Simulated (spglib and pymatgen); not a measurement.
# CeNi2B2C: a form to analyse

An unreduced description of a crystal follows.

```
CELL_PARAMETERS angstrom
      1.81531    -5.44593     5.09302
      1.81531    -1.81531    -5.09302
      5.44593    -1.81531    -5.09302
ATOMIC_POSITIONS crystal
  B  0.72401 0.36674 0.87542
  B  0.57704 0.95462 0.72845
  B  0.07704 0.95462 0.22845
  B  0.22401 0.36674 0.37542
  C  0.15052 0.66068 0.30193
  C  0.65052 0.66068 0.80193
  Ce 0.40052 0.66068 0.55193
  Ce 0.90052 0.66068 0.05193
  Ni 0.02552 0.66068 0.67693
  Ni 0.52552 0.66068 0.17693
  Ni 0.77552 0.66068 0.42693
  Ni 0.27552 0.66068 0.92693
```

Problem. What is the symmetry of this crystal? Give space group, standard cell and sites.

Solution. Tetragonal, point group 4/mmm, Pearson symbol tI12; the primitive cell holds 6 atoms. Sites, in one of the equivalent choices of origin:

Space group I4/mmm (No. 139); a = 3.6306 Å, b = 3.6306 Å, c = 10.1860 Å, α = 90.00°, β = 90.00°, γ = 90.00°

```json
[
 {"atom": "Ce", "site": "2a", "symmetry": "4/mmm", "x": "0.0000", "y": "0.0000", "z": "0.0000"},
 {"atom": "Ni", "site": "4d", "symmetry": "-4m2", "x": "0.0000", "y": "0.5000", "z": "0.2500"},
 {"atom": "B", "site": "4e", "symmetry": "4mm", "x": "0.0000", "y": "0.0000", "z": "0.3530"},
 {"atom": "C", "site": "2b", "symmetry": "4/mmm", "x": "0.0000", "y": "0.0000", "z": "0.5000"}
]
```

Structure: Materials Project mp-10860, relaxed with DFT. (spglib and pymatgen; tolerance 0.01 Å.)
